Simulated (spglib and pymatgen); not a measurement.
```
CELL_PARAMETERS angstrom
      7.18579     0.00000     0.00000
      0.00000     4.55490     0.00000
      0.00000     0.00000     7.79482
ATOMIC_POSITIONS crystal
  Tb 0.51066 0.25000 0.20218
  Tb 0.48934 0.75000 0.79782
  Tb 0.98934 0.75000 0.70218
  Tb 0.01066 0.25000 0.29782
  Sb 0.19382 0.25000 0.90911
  Sb 0.80618 0.75000 0.09089
  Sb 0.30618 0.75000 0.40911
  Sb 0.69382 0.25000 0.59089
  Rh 0.19484 0.75000 0.08178
  Rh 0.80516 0.25000 0.91822
  Rh 0.30516 0.25000 0.58178
  Rh 0.69484 0.75000 0.41822
```

Compute the reciprocal basis b1, b2, b3 (a_i·b_j = 2π δ_ij).

rows in 1/Å:
```
0.8744  0.0000  0.0000
0.0000  1.3794  0.0000
0.0000  0.0000  0.8061
```

Zone volume 0.9723 Å⁻³.

Reduce the Γ-centred 4×6×4 Monkhorst–Pack mesh by symmetry and time reversal: how many points are left?

36 of 96.

Coordinates from mp-22115 of the Materials Project (computed, not measured). (spglib and pymatgen; tolerance 0.01 Å.)
